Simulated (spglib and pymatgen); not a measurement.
**Cs in P6₃/mmc**

Space group P6₃/mmc (No. 194); a = b = 5.5663 Å, c = 9.2585 Å, α = β = 90.00°, γ = 120.00°

| atom | site | symmetry | x | y | z |
|---|---|---|---|---|---|
| Cs | 2c | -6m2 | 0.3333 | 0.6667 | 0.2500 |

The cell is strained by -2 % along [110]; perpendicular directions and fractional coordinates are kept.

Give the symmetry of the changed crystal and its independent sites.

Orthorhombic, point group mmm (order 8, from 24), Pearson symbol oS4. Sites in one of the equivalent settings:

Space group Cmcm (No. 63); a = 5.455 Å, b = 9.641 Å, c = 9.258 Å, α = 90.00°, β = 90.00°, γ = 90.00°

```tsv
atom	site	symmetry	x	y	z
Cs	4c	m2m	0.0000	0.3333	0.2500
```

The structure is the DFT-relaxed one (GGA, GGA+U or r2SCAN) of Materials Project entry mp-11832. By spglib and pymatgen, symprec 0.01 Å.
